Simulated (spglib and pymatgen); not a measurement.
## SnPb₄Se₅ in R-3m

Space group R-3m, hexagonal axes (No. 166); a = b = 4.393 Å, c = 52.902 Å, α = β = 90.00°, γ = 120.00°

```json
[
 {"atom": "Sn", "site": "3a", "symmetry": "-3m", "x": "0.0000", "y": "0.0000", "z": "0.0000"},
 {"atom": "Pb", "site": "6c", "symmetry": "3m", "x": "0.0000", "y": "0.0000", "z": "0.3998"},
 {"atom": "Pb", "site": "6c", "symmetry": "3m", "x": "0.0000", "y": "0.0000", "z": "0.2000"},
 {"atom": "Se", "site": "6c", "symmetry": "3m", "x": "0.0000", "y": "0.0000", "z": "0.3013"},
 {"atom": "Se", "site": "3b", "symmetry": "-3m", "x": "0.0000", "y": "0.0000", "z": "0.5000"},
 {"atom": "Se", "site": "6c", "symmetry": "3m", "x": "0.0000", "y": "0.0000", "z": "0.0998"}
]
```

Task: Expand the sites to the full conventional cell.

Result: 30 atoms, in fractional coordinates:

```
atom       x       y       z
----  ------  ------  ------
Sn    0.0000  0.0000  0.0000
Sn    0.3333  0.6667  0.6667
Sn    0.6667  0.3333  0.3333
Pb    0.0000  0.0000  0.3998
Pb    0.0000  0.0000  0.6002
Pb    0.3333  0.6667  0.0665
Pb    0.3333  0.6667  0.2669
Pb    0.6667  0.3333  0.7331
Pb    0.6667  0.3333  0.9335
Pb    0.0000  0.0000  0.2000
Pb    0.0000  0.0000  0.8000
Pb    0.3333  0.6667  0.4667
Pb    0.3333  0.6667  0.8667
Pb    0.6667  0.3333  0.1333
Pb    0.6667  0.3333  0.5333
Se    0.0000  0.0000  0.3013
Se    0.0000  0.0000  0.6987
Se    0.3333  0.6667  0.3654
Se    0.3333  0.6667  0.9680
Se    0.6667  0.3333  0.0320
Se    0.6667  0.3333  0.6346
Se    0.0000  0.0000  0.5000
Se    0.3333  0.6667  0.1667
Se    0.6667  0.3333  0.8333
Se    0.0000  0.0000  0.0998
Se    0.0000  0.0000  0.9002
Se    0.3333  0.6667  0.5669
Se    0.3333  0.6667  0.7665
Se    0.6667  0.3333  0.2335
Se    0.6667  0.3333  0.4331
```

Coordinates from mp-1218958 of the Materials Project (computed, not measured). Worked out with spglib and pymatgen to 0.01 Å.
